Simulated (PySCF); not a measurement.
Gas-phase reaction: Si + 6 SiH3Cl ⇌ 3 SiH2Cl2 + 2 Si2H6

Energies from PySCF, thermal terms from the rigid-rotor harmonic-oscillator model, ideal gas at 1 bar. † marks an energy on the PBE0/def2-TZVP geometry and frequencies; other levels use their own. CCSD(T) freezes the core. 6-31G* has spherical d functions here. Open shells (unrestricted): Si (multiplicity 3, electronic degeneracy 9); the rest are closed-shell singlets. Spin-orbit splitting is ignored; it lowers the true energy and changes the entropy of Si. B3LYP is the form with VWN-RPA correlation. CCSD(T) isn't extrapolated to the basis-set limit; its ΔH°(298 K) is -376.1 kJ in def2-SVP and -401.5 kJ in def2-TZVPP. The harmonic model lacks anharmonicity and excited electronic states, which grow with temperature; levels with a mode under 35 cm⁻¹ are left out. Internal rotation in Si2H6 is treated as a harmonic vibration of one conformer, which makes the entropy rough.

ΔH° and ΔS° at 298 K: B3LYP/def2-TZVP† -391 kJ, -264 J/K; BLYP/def2-TZVP† -382 kJ, -264 J/K; CCSD(T)/def2-SVP† -376 kJ, -264 J/K; HF/6-31G* -262 kJ, -271 J/K.

Problem. With the heat capacities included, give log10 K (1 bar) at 500, 800, 1400, 1600, 2000 K from B3LYP/def2-TZVP†, BLYP/def2-TZVP†, CCSD(T)/def2-SVP†, HF/6-31G*.

Solution. 
| T (K) | B3LYP/def2-TZVP† | BLYP/def2-TZVP† | CCSD(T)/def2-SVP† | HF/6-31G* |
|---|---|---|---|---|
| 500 | 27.2 | 26.2 | 25.6 | 13.3 |
| 800 | 12.1 | 11.5 | 11.2 | 3.3 |
| 1400 | 1.7 | 1.3 | 1.1 | -3.5 |
| 1600 | 0.0 | -0.3 | -0.5 | -4.6 |
| 2000 | -2.4 | -2.6 | -2.7 | -6.1 |
